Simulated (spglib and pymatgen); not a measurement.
# DyRu3C in Pm-3m

Space group Pm-3m (No. 221); a = b = c = 4.135 Å, α = β = γ = 90.00°

```
atom  site  symmetry       x       y       z
----  ----  --------  ------  ------  ------
Dy      1b      m-3m  0.5000  0.5000  0.5000
Ru      3d    4/mm.m  0.0000  0.0000  0.5000
C       1a      m-3m  0.0000  0.0000  0.0000
```

Q: List all atoms of the conventional cell.

A: 5 atoms, in fractional coordinates:

```tsv
atom	x	y	z
Dy	0.5000	0.5000	0.5000
Ru	0.0000	0.0000	0.5000
Ru	0.0000	0.5000	0.0000
Ru	0.5000	0.0000	0.0000
C	0.0000	0.0000	0.0000
```

Coordinates from mp-1206121 of the Materials Project (computed, not measured). Worked out with spglib and pymatgen to 0.01 Å.
